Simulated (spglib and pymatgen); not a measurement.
# Cr$_{2}$CdS$_{4}$ structure problem

The cell below is in an arbitrary setting: basis, origin, orientation and order of atoms are not standard.

```
CELL_PARAMETERS angstrom
      3.58966    -2.36992    -5.86683
      0.41103    -2.15938   -12.40701
      2.30586     4.73968    -5.01401
ATOMIC_POSITIONS crystal
  Cd 0.31955 0.15098 0.45857
  Cd 0.31955 0.40098 0.70857
  Cr 0.31955 0.77598 0.58357
  Cr 0.81955 0.27598 0.08357
  Cr 0.81955 0.77598 0.08357
  Cr 0.31955 0.77598 0.08357
  S  0.31955 0.54128 0.28767
  S  0.31955 0.01068 0.31827
  S  0.31955 0.54128 0.84887
  S  0.75835 0.57188 0.31827
  S  0.88075 0.01068 0.31827
  S  0.31955 0.01068 0.87947
  S  0.75835 0.54128 0.84887
  S  0.88075 0.98008 0.84887
```

What is the symmetry of this crystal? Give space group, standard cell and sites.

Cubic, point group m-3m, Pearson symbol cF56, spinel structure; the primitive cell holds 14 atoms. Sites, in one of the equivalent choices of origin:

Space group Fd-3m, origin choice 1 (No. 227); a = b = c = 10.288 Å, α = β = γ = 90.00°

```
atom  site  symmetry       x       y       z
----  ----  --------  ------  ------  ------
Cr     16d      .-3m  0.6250  0.6250  0.6250
Cd      8a      -43m  0.0000  0.0000  0.0000
S      32e       .3m  0.3903  0.3903  0.3903
```

Coordinates from mp-4338 of the Materials Project (computed, not measured). Worked out with spglib and pymatgen to 0.01 Å.
